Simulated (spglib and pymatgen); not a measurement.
Cs$_{2}$Tb$_{6}$Te$_{7}$N$_{2}$: one structure

Space group Cm (No. 8); a = 24.2878 Å, b = 4.2232 Å, c = 11.5359 Å, α = γ = 90.00°, β = 103.71°

```
atom  site  symmetry       x       y       z
----  ----  --------  ------  ------  ------
Cs      2a         m  0.0680  0.0000  0.6995
Cs      2a         m  0.4360  0.5000  0.3040
Tb      2a         m  0.1653  0.0000  0.3889
Tb      2a         m  0.3357  0.5000  0.6110
Tb      2a         m  0.0919  0.5000  0.1359
Tb      2a         m  0.4095  0.0000  0.8620
Tb      2a         m  0.2857  0.5000  0.8700
Tb      2a         m  0.2162  0.0000  0.1316
Te      2a         m  0.1649  0.5000  0.9432
Te      2a         m  0.3364  0.0000  0.0575
Te      2a         m  0.0012  0.0000  0.9969
Te      2a         m  0.2606  0.5000  0.3389
Te      2a         m  0.0762  0.5000  0.4031
Te      2a         m  0.4249  0.0000  0.5958
Te      2a         m  0.2418  0.0000  0.6612
N       2a         m  0.1383  0.0000  0.1948
N       2a         m  0.3632  0.5000  0.8054
```

**Question.** List the spots of the zero-order Laue zone for the beam along [101].

**Answer.** one of each Friedel pair, out to 0.54 1/Å (kinematic intensities, thin crystal, no double diffraction; above 0.5 % of the strongest):

| hkl | g (1/Å) | d (Å) | I (%) |
|---|---|---|---|
| 1 1 -1 | 0.253 | 3.952 | 1.1 |
| 1 -1 -1 | 0.253 | 3.952 | 1.1 |
| 020 | 0.474 | 2.112 | 100 |
| 5 1 -5 | 0.505 | 1.980 | 2.6 |
| 5 -1 -5 | 0.505 | 1.980 | 2.6 |
| 6 0 -6 | 0.535 | 1.867 | 3.6 |

Coordinates from mp-646007 of the Materials Project (computed, not measured). (spglib and pymatgen; tolerance 0.01 Å.)
